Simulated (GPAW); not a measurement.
# Work function of 2H-HfBr2 monolayer at several levels

Aim: the work function of both faces of 2H-HfBr2 monolayer, and its spread over functionals and bases. Where a layer proves gapped, the work function hangs on where the smearing puts the Fermi level, and the band edges take its place.

Program: GPAW 26.7.0. Level of theory: GPAW, PAW setups; layer in a repeated cell with vacuum, relaxation of atoms and in-plane cell, in the first sound run; inputs show where later runs differ. Results are calculated unless marked as measured.

## 1. The starting structure

The cell holds 3 atoms: 2 Br and 1 Hf. Its edges and angles: a = 3.798 Å, b = 3.798 Å, c = 17.741 Å, α = 90.0°, β = 90.0°, γ = 120.0°. Vacuum lies along c.

## 2. Relaxing the atoms

The atoms are relaxed first, since the surface dipole, and with it the work function, follows the positions of the outer layers.

File run.py:

```python
import json
import numpy as np
from ase import Atoms
from ase.filters import FrechetCellFilter
from ase.optimize import BFGS
from gpaw import GPAW, PW

slab = Atoms(
    ['Br', 'Hf', 'Br'],
    positions=[
        [-0.00000, 2.19295, 7.00000],
        [0.00000, 0.00000, 8.87077],
        [-0.00000, 2.19295, 10.74154]],
    cell=[[3.7983, 0.0, 0.0], [-1.89915, 3.28942, 0.0], [0.0, 0.0, 17.7415]],
    pbc=[True, True, True])

slab.calc = GPAW(mode=PW(600), xc='PBE', kpts={'size': (9, 9, 1), 'gamma': True},
                 occupations={'name': 'fermi-dirac', 'width': 0.05}, nbands='160%',
                 convergence={'density': 1e-05}, maxiter=200,
                 symmetry={'tolerance': 1e-3}, txt='slab.txt')
result = {}
# The in-plane cell is free; stress needs a cell that repeats along all three vectors
path = []
opt = BFGS(FrechetCellFilter(slab, mask=[1, 1, 0, 0, 0, 1]), maxstep=0.2)
opt.attach(lambda: path.append((slab.get_potential_energy(), slab.positions.tolist(), slab.get_forces().tolist())))
result['relaxed'] = bool(opt.run(fmax=0.02, steps=45))
result['path'] = path
result['cell'] = slab.cell.tolist()
print('in-plane lattice', slab.cell.cellpar().round(4)[[0, 1, 5]])
energy = slab.get_potential_energy()
fermi = slab.calc.get_fermi_level()
v = slab.calc.get_electrostatic_potential().mean((0, 1)) - fermi
n = slab.calc.get_pseudo_density().mean((0, 1))
L = slab.cell[2, 2]
z = np.arange(len(v)) * L / len(v)
low, high = slab.positions[:, 2].min(), slab.positions[:, 2].max()
below, above = np.interp([low - 4.8, high + 4.8], z, v)
slopes = [np.interp(x, z, np.gradient(v, z)) for x in (low - 4.8, high + 4.8)]
eps = np.array([[slab.calc.get_eigenvalues(k, s) for k in range(len(slab.calc.get_ibz_k_points()))]
                for s in range(slab.calc.get_number_of_spins())]) - fermi
top, bottom = eps[eps < 0].max(), eps[eps > 0].min()
dipole = slab.get_dipole_moment()[2]
print(f'energy {energy:.4f} eV, Fermi level {fermi:.4f} eV, dipole {dipole:.5f} e A')
print(f'potential 4.8 A off the faces, from the Fermi level: lower {below:.4f} eV, upper {above:.4f} eV')
print(f'slope of the potential there: lower {slopes[0]:.5f}, upper {slopes[1]:.5f} eV/A')
print(f'nearest levels on the mesh: {top:.4f} and {bottom:.4f} eV')
print('magnetic moment', round(slab.get_magnetic_moment(), 3))
result.update(energy=energy, fermi=fermi, dipole=dipole, below=below, above=above, slopes=slopes, edges=[top, bottom],
              z=z.tolist(), v=v.tolist(), n=n.tolist(), positions=slab.positions.tolist(),
              forces=slab.get_forces(apply_constraint=False).tolist(), moments=slab.get_magnetic_moments().tolist())
json.dump(result, open('result.json', 'w'))
```

Started as:

```console
$ OMP_NUM_THREADS=1 OPENBLAS_NUM_THREADS=1 python run.py
```

The log of the run:

```text
Step          Energy          fmax
BFGS:    0      -13.654330        1.831057
BFGS:    1      -13.764283        1.656277
BFGS:    2      -14.121730        0.549319
BFGS:    3      -14.135359        0.252725
BFGS:    4      -14.138972        0.257249
BFGS:    5      -14.158094        0.136429
BFGS:    6      -14.160175        0.047464
BFGS:    7      -14.160525        0.002692
in-plane lattice [  3.4995   3.4995 120.    ]
energy -14.1605 eV, Fermi level 1.1818 eV, dipole 0.00037 e A
potential 4.8 A off the faces, from the Fermi level: lower 3.0213 eV, upper 3.0193 eV
slope of the potential there: lower 0.00028, upper 0.00061 eV/A
nearest levels on the mesh: -0.3984 and 0.4589 eV
magnetic moment 0.0
```

Run time: 85 s. Hardware: 1 thread of AMD EPYC 9R45 (Zen 5), shared host; peak memory 0.39 GiB.

This step gave:

| Quantity | Value |
| --- | --- |
| dipole along the normal | 3.65e-4 e·Å |
| levels nearest the Fermi level on the mesh | -0.3984, 0.4589 eV from the Fermi level |

The electrostatic potential energy of an electron (without an applied field's), less the Fermi level, planar mean by z:

z (Å), electrostatic potential energy of an electron (without an applied field's), less the Fermi level, planar mean (eV) and a bar from the least value:
```
        0        3.0 ##############################
        1        3.0 ##############################
        2        3.0 ##############################
        3        3.0 ##############################
        4        3.0 ##############################
        5        2.9 ##############################
        6        1.0 ###########################
        7      -17.0 ##
        8       -5.3 ##################
        9      -18.7 
       10       -5.3 ##################
       11      -12.5 #########
       12        2.1 #############################
       13        3.0 ##############################
       14        3.0 ##############################
       15        3.0 ##############################
       16        3.0 ##############################
       17        3.0 ##############################
```

The pseudo valence density, planar mean oscillates, so the rows of the table below give means over windows of 0.5 Å about each position, cut where the curve ends. Its maxima inside the range that stand out by 2 % of the span (Å: e/Å³): 7.43: 0.418, 8.96: 0.984, 10.31: 0.418. Its minima: 7.94: 0.301, 9.80: 0.301.

The pseudo valence density, planar mean by z; means over each step:

```csv
z (Å),"pseudo valence density, planar mean (e/Å³)"
3.5,6.2e-5
4.0,2.5e-4
4.5,0.00111
5.0,0.00523
5.5,0.0260
6.0,0.120
6.5,0.321
7.0,0.375
7.5,0.393
8.0,0.327
8.5,0.652
9.0,0.871
9.5,0.416
10.0,0.350
10.5,0.394
11.0,0.364
11.5,0.217
12.0,0.0576
12.5,0.0117
13.0,0.00238
13.5,5.2e-4
14.0,1.2e-4
14.5,3.1e-5
```

The relaxation lowered the energy of the cell by 0.506 eV (energies extrapolated to zero smearing; the optimiser's log prints free energies). The largest force left on a free atom is 0.0015 eV/Å.

## 3. The slab's potential

With the geometry fixed, the planar mean of the potential gives the vacuum level on each side.

This step: GPAW, PAW setups; slab in vacuum (GPAW 26.7.0).

The cell differs from the one that the last finished run ended in (c 17.741 → 17.698 Å).

run.py, as its differences from that of step 2:

```diff
@@ -3,4 +3,2 @@
 from ase import Atoms
-from ase.filters import FrechetCellFilter
-from ase.optimize import BFGS
 from gpaw import GPAW, PW
@@ -10,21 +8,14 @@
     positions=[
-        [-0.00000, 2.19295, 7.00000],
-        [0.00000, 0.00000, 8.87077],
-        [-0.00000, 2.19295, 10.74154]],
-    cell=[[3.7983, 0.0, 0.0], [-1.89915, 3.28942, 0.0], [0.0, 0.0, 17.7415]],
-    pbc=[True, True, True])
+        [0.00000, 2.02042, 7.00000],
+        [0.00000, -0.00000, 8.84927],
+        [0.00000, 2.02042, 10.69855]],
+    cell=[[3.49948, -0.0, 0.0], [-1.74974, 3.03063, 0.0], [0.0, 0.0, 17.6985]],
+    pbc=[True, True, False])
 
-slab.calc = GPAW(mode=PW(600), xc='PBE', kpts={'size': (9, 9, 1), 'gamma': True},
+slab.calc = GPAW(mode=PW(400), xc='PBE', kpts={'size': (9, 9, 1), 'gamma': True},
                  occupations={'name': 'fermi-dirac', 'width': 0.05}, nbands='160%',
                  convergence={'density': 1e-05}, maxiter=200,
+                 poissonsolver={'dipolelayer': 'xy'},
                  symmetry={'tolerance': 1e-3}, txt='slab.txt')
 result = {}
-# The in-plane cell is free; stress needs a cell that repeats along all three vectors
-path = []
-opt = BFGS(FrechetCellFilter(slab, mask=[1, 1, 0, 0, 0, 1]), maxstep=0.2)
-opt.attach(lambda: path.append((slab.get_potential_energy(), slab.positions.tolist(), slab.get_forces().tolist())))
-result['relaxed'] = bool(opt.run(fmax=0.02, steps=45))
-result['path'] = path
-result['cell'] = slab.cell.tolist()
-print('in-plane lattice', slab.cell.cellpar().round(4)[[0, 1, 5]])
 energy = slab.get_potential_energy()
```

The log of the run:

```text
energy -14.1522 eV, Fermi level 1.1922 eV, dipole 0.00045 e A
potential 4.8 A off the faces, from the Fermi level: lower 3.0247 eV, upper 3.0155 eV
slope of the potential there: lower -0.00016, upper 0.00016 eV/A
nearest levels on the mesh: -0.3984 and 0.4589 eV
magnetic moment 0.0
```

Run time: 8.3 s. Hardware: 1 thread; peak memory 0.18 GiB.

Numbers from this step:

- dipole along the normal: 4.47e-4 e·Å
- upper work function: 3.015 eV
- lower work function: 3.025 eV
- upper ionisation energy: 3.414 eV

Electrostatic potential energy of an electron (without an applied field's), less the Fermi level, planar mean against z:

| z (Å) | electrostatic potential energy of an electron (without an applied field's), less the Fermi level, planar mean (eV) |
| --- | --- |
| 0.0 | 3.02 |
| 0.5 | 3.02 |
| 1.0 | 3.02 |
| 1.5 | 3.02 |
| 2.0 | 3.02 |
| 2.5 | 3.02 |
| 3.0 | 3.02 |
| 3.5 | 3.02 |
| 4.0 | 3.02 |
| 4.5 | 3.00 |
| 5.0 | 2.93 |
| 5.5 | 2.58 |
| 6.0 | 0.873 |
| 6.5 | -6.62 |
| 7.0 | -17.0 |
| 7.5 | -8.32 |
| 8.0 | -5.47 |
| 8.5 | -14.6 |
| 9.0 | -18.4 |
| 9.5 | -8.06 |
| 10.0 | -5.47 |
| 10.5 | -15.0 |
| 11.0 | -11.9 |
| 11.5 | -1.01 |
| 12.0 | 2.19 |
| 12.5 | 2.84 |
| 13.0 | 2.97 |
| 13.5 | 3.01 |
| 14.0 | 3.01 |
| 14.5 | 3.01 |
| 15.0 | 3.02 |
| 15.5 | 3.02 |
| 16.0 | 3.02 |
| 16.5 | 3.02 |
| 17.0 | 3.02 |
| 17.5 | 3.02 |

The pseudo valence density, planar mean oscillates, so the rows of the table below give means over windows of 1 Å about each position, cut where the curve ends. Its maxima inside the range that stand out by 2 % of the span (Å: e/Å³): 7.4: 0.420, 8.8: 1.01, 10.3: 0.420. Its minima: 8.0: 0.301, 9.7: 0.301.

The pseudo valence density, planar mean by z; means over each step:

z (Å), pseudo valence density, planar mean (e/Å³) and a bar:
```
        3       0.00 
        4       0.00 
        5       0.01 
        6       0.15 ######
        7       0.38 ###############
        8       0.40 ################
        9       0.75 ##############################
       10       0.36 ##############
       11       0.34 ##############
       12       0.07 ###
       13       0.00 
       14       0.00 
       15       0.00
```

The layer is gapped, so the Fermi level lies somewhere inside the gap, set by smearing and numerics, and these work functions are no property of the material; the band edges below the vacuum level are. The potential is flat to 1.6e-4 eV/Å where it is read, so the vacuum is wide enough.

## 4. Self-consistent run: xc = "RPBE"

The same geometry under RPBE, to see how far the functional moves the levels against the vacuum.

run.py, as its differences from that of step 3:

```diff
@@ -14,3 +14,3 @@
 
-slab.calc = GPAW(mode=PW(400), xc='PBE', kpts={'size': (9, 9, 1), 'gamma': True},
+slab.calc = GPAW(mode=PW(400), xc='RPBE', kpts={'size': (9, 9, 1), 'gamma': True},
                  occupations={'name': 'fermi-dirac', 'width': 0.05}, nbands='160%',
```

The log of the run:

```text
energy -13.1460 eV, Fermi level 1.2938 eV, dipole 0.00045 e A
potential 4.8 A off the faces, from the Fermi level: lower 2.9273 eV, upper 2.9181 eV
slope of the potential there: lower -0.00020, upper 0.00020 eV/A
nearest levels on the mesh: -0.4054 and 0.4660 eV
magnetic moment 0.0
```

It took 8.7 s on 1 thread; peak memory 0.19 GiB.

This step gave:

| Item | Value |
| --- | --- |
| levels nearest the Fermi level on the mesh | -0.4054, 0.4660 eV from the Fermi level |
| upper work function | 2.918 eV |
| lower work function | 2.927 eV |
| upper ionisation energy | 3.323 eV |

Table of electrostatic potential energy of an electron (without an applied field's), less the Fermi level, planar mean by z:

```csv
z (Å),"electrostatic potential energy of an electron (without an applied field's), less the Fermi level, planar mean (eV)"
0,2.92
1,2.93
2,2.93
3,2.93
4,2.92
5,2.82
6,0.773
7,-17.1
8,-5.59
9,-18.5
10,-5.58
11,-12.0
12,2.08
13,2.87
14,2.92
15,2.92
16,2.92
17,2.92
```

Table of pseudo valence density, planar mean by z:

z (Å), pseudo valence density, planar mean (e/Å³) and a bar:
```
     0.00       0.00 
     0.42       0.00 
     0.84       0.00 
     1.47       0.00 
     1.90       0.00 
     2.32       0.00 
     2.74       0.00 
     3.37       0.00 
     3.79       0.00 
     4.21       0.00 
     4.64       0.00 
     5.27       0.01 
     5.69       0.04 ##
     6.11       0.16 ######
     6.53       0.36 ############
     7.16       0.39 ##############
     7.59       0.39 #############
     8.01       0.30 ###########
     8.43       0.57 ####################
     9.06       0.86 ##############################
     9.48       0.37 #############
     9.90       0.32 ###########
    10.32       0.42 ###############
    10.96       0.38 #############
    11.38       0.26 #########
    11.80       0.09 ###
    12.22       0.02 #
    12.85       0.00 
    13.27       0.00 
    13.70       0.00 
    14.12       0.00 
    14.75       0.00 
    15.17       0.00 
    15.59       0.00 
    16.01       0.00 
    16.64       0.00 
    17.07       0.00 
    17.49       0.00
```

Force by atom:

```csv
atom,x (eV/Å),y (eV/Å),z (eV/Å),size
Br1,0.000,0.000,-0.224,0.224
Hf2,0.000,0.000,0.000,0.000
Br3,0.000,0.000,0.224,0.224
```

The highest filled level lies 0.405 eV under the Fermi level, so the ionisation energy from the upper face is 2.918 + 0.405 = 3.323 eV, against 3.414 eV in the base run.

## 5. Self-consistent run: xc = "LDA"

The same geometry under LDA, to see how far the functional moves the levels against the vacuum.

run.py, as its differences from that of step 4:

```diff
@@ -14,3 +14,3 @@
 
-slab.calc = GPAW(mode=PW(400), xc='RPBE', kpts={'size': (9, 9, 1), 'gamma': True},
+slab.calc = GPAW(mode=PW(400), xc='LDA', kpts={'size': (9, 9, 1), 'gamma': True},
                  occupations={'name': 'fermi-dirac', 'width': 0.05}, nbands='160%',
```

The log of the run:

```text
energy -16.1342 eV, Fermi level 0.8976 eV, dipole 0.00045 e A
potential 4.8 A off the faces, from the Fermi level: lower 3.2997 eV, upper 3.2904 eV
slope of the potential there: lower -0.00011, upper 0.00011 eV/A
nearest levels on the mesh: -0.3724 and 0.4328 eV
magnetic moment 0.0
```

Elapsed: 7.6 s, on 1 thread; peak memory 0.18 GiB.

This step gave:

```
dipole along the normal                    : 4.46e-4 e·Å
levels nearest the Fermi level on the mesh : -0.3724, 0.4328 eV from the Fermi level
upper work function                        : 3.290 eV
lower work function                        : 3.300 eV
upper ionisation energy                    : 3.663 eV
```

Electrostatic potential energy of an electron (without an applied field's), less the Fermi level, planar mean against z:

z (Å), electrostatic potential energy of an electron (without an applied field's), less the Fermi level, planar mean (eV) and a bar from the least value:
```
      0.0        3.3 ##############################
      0.5        3.3 ##############################
      1.0        3.3 ##############################
      1.5        3.3 ##############################
      2.0        3.3 ##############################
      2.5        3.3 ##############################
      3.0        3.3 ##############################
      3.5        3.3 ##############################
      4.0        3.3 ##############################
      4.5        3.3 ##############################
      5.0        3.2 ##############################
      5.5        2.9 #############################
      6.0        1.1 ###########################
      6.5       -6.3 ################
      7.0      -16.6 ##
      7.5       -8.0 ##############
      8.0       -5.1 ##################
      8.5      -14.2 #####
      9.0      -18.1 
      9.5       -7.7 ###############
     10.0       -5.1 ##################
     10.5      -14.7 #####
     11.0      -11.6 #########
     11.5       -0.7 ########################
     12.0        2.5 #############################
     12.5        3.1 ##############################
     13.0        3.3 ##############################
     13.5        3.3 ##############################
     14.0        3.3 ##############################
     14.5        3.3 ##############################
     15.0        3.3 ##############################
     15.5        3.3 ##############################
     16.0        3.3 ##############################
     16.5        3.3 ##############################
     17.0        3.3 ##############################
     17.5        3.3 ##############################
```

The highest filled level lies 0.372 eV under the Fermi level, so the ionisation energy from the upper face is 3.290 + 0.372 = 3.663 eV, against 3.414 eV in the base run.

## 6. Self-consistent run: xc = "vdW-DF2"

The same geometry under vdW-DF2, to see how far the functional moves the levels against the vacuum (the van der Waals functionals take revPBE setups).

run.py, as its differences from that of step 5:

```diff
@@ -14,3 +14,3 @@
 
-slab.calc = GPAW(mode=PW(400), xc='LDA', kpts={'size': (9, 9, 1), 'gamma': True},
+slab.calc = GPAW(mode=PW(400), xc='vdW-DF2', kpts={'size': (9, 9, 1), 'gamma': True},
                  occupations={'name': 'fermi-dirac', 'width': 0.05}, nbands='160%',
```

The log of the run:

```text
energy -295.2726 eV, Fermi level 0.8991 eV, dipole 0.00045 e A
potential 4.8 A off the faces, from the Fermi level: lower 3.4799 eV, upper 3.4707 eV
slope of the potential there: lower -0.00069, upper 0.00069 eV/A
nearest levels on the mesh: -0.3915 and 0.4524 eV
magnetic moment 0.0
```

Elapsed: 13 s, on 1 thread; peak memory 0.33 GiB.

This step gave:

- dipole along the normal: 4.48e-4 e·Å
- levels nearest the Fermi level on the mesh: -0.3915, 0.4524 eV from the Fermi level
- upper work function: 3.471 eV
- lower work function: 3.480 eV
- upper ionisation energy: 3.862 eV

The highest filled level lies 0.392 eV under the Fermi level, so the ionisation energy from the upper face is 3.471 + 0.392 = 3.862 eV, against 3.414 eV in the base run.

(Part 1 of 3 ends here.)

[Logs are printed without paths, hosts, clocks, repeated set-up lines and the standing remarks that a program may print on its own settings, such as how far it seeks lower states.]

[Hosts, paths, dates, database ids (printed as entryN), source tags and the programs' standing remarks are cut or masked in the printed files.]
